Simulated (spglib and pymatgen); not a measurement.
An unreduced description of a crystal follows.

```
RbMoAsO6
1.0
    0.00000     6.58370    -8.30770
   -5.65676     0.00000    -8.30770
   11.31351    13.16740    16.61541
As Mo O Rb
4 4 24 4
Cartesian
  3.99944  10.96574   3.04337
  6.82781  14.25759   7.19722
  3.99944  10.96574  -1.25770
  6.82782  14.25759   2.89615
  1.17106  11.34470  -3.26102
  3.99943  13.87864   0.89284
 -4.48570   4.00309 -11.56872
 -1.65732   8.05285  -7.41487
  5.73561  13.41185   1.77495
  4.83947  12.16740  -0.36994
 -1.08452   6.94771  -6.21358
  1.74386  10.23956  -4.46231
  3.15941   9.76409  -0.36994
  9.08339  14.98378  10.40183
  6.25501  10.23956   6.24798
  5.98779  13.05594   6.30946
  0.07885   1.93594   0.01072
 -2.23012   6.94771  -8.61616
  7.66784  15.45925   6.30946
 -0.56511   3.53630  -2.37891
  2.01109  13.05594  -4.52379
  4.83947   9.76409   2.15560
  5.09164  11.81149   4.16457
 -3.91290   5.10823 -10.36743
  0.59826   5.10823  -4.46231
  3.15941  12.16740   2.15561
  5.98778  15.45925   3.78392
  2.26326   8.51964   1.77495
  8.56399  10.12000  12.47227
  2.90723  11.81149  -2.37890
  7.92002  13.41185   8.31843
  4.57224  14.98378  -0.30846
  6.28544  10.96574   9.20054
 -2.19969   1.09019  -3.26102
  4.54181   7.67389   5.04668
  1.71343   4.38204   0.89283
```

What is the symmetry of this crystal? Give space group, standard cell and sites.

Orthorhombic, point group mmm, Pearson symbol oF144; the primitive cell holds 36 atoms. Sites, in one of the equivalent choices of origin:

Space group Fddd, origin choice 1 (No. 70); a = 11.3135 Å, b = 13.1674 Å, c = 16.6154 Å, α = β = γ = 90.00°

```tsv
atom	site	symmetry	x	y	z
Rb	16e	2..	0.2021	0.0000	0.0000
Mo	16f	.2.	0.0000	0.2788	0.0000
As	16g	..2	0.0000	0.0000	0.3706
O	32h	1	0.0506	0.1948	0.0723
O	32h	1	0.0965	0.0642	0.6969
O	32h	1	0.0742	0.4087	0.0760
```

Coordinates from mp-16991 of the Materials Project (computed, not measured). (spglib and pymatgen; tolerance 0.01 Å.)
